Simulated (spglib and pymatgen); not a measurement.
Space group C2/c (No. 15); a = 19.302 Å, b = 6.781 Å, c = 5.454 Å, α = 90.00°, β = 90.31°, γ = 90.00°

| atom | site | symmetry | x | y | z |
|---|---|---|---|---|---|
| Cs | 4d | -1 | 0.2500 | 0.2500 | 0.5000 |
| Sb | 8f | 1 | 0.0808 | 0.2330 | 0.0310 |
| F | 8f | 1 | 0.0796 | 0.3838 | 0.3389 |
| F | 8f | 1 | 0.1310 | 0.0198 | 0.2036 |
| F | 8f | 1 | 0.3226 | 0.1670 | 0.0023 |
| F | 4e | 2 | 0.0000 | 0.0779 | 0.2500 |

Question: With the formal charges Cs +1, Sb +3, F -1, give the electrostatic site potentials and the Ewald energy per formula unit.

Answer: Ewald energy -122.61 eV per CsSb2F7 (-11830 kJ/mol). Potentials: Cs (4d) -12.91 V, Sb (8f) -25.67 V, F (8f at 0.080, 0.384, 0.339) 13.14 V, F (8f at 0.131, 0.020, 0.204) 10.48 V, F (8f at 0.323, 0.167, 0.002) 7.64 V, F (4e) 15.80 V (zero of potential: the cell average). This is the point-charge term alone, without repulsion, polarisation or covalency.

Structure: Materials Project mp-556583, relaxed with DFT. Worked out with spglib and pymatgen to 0.01 Å.
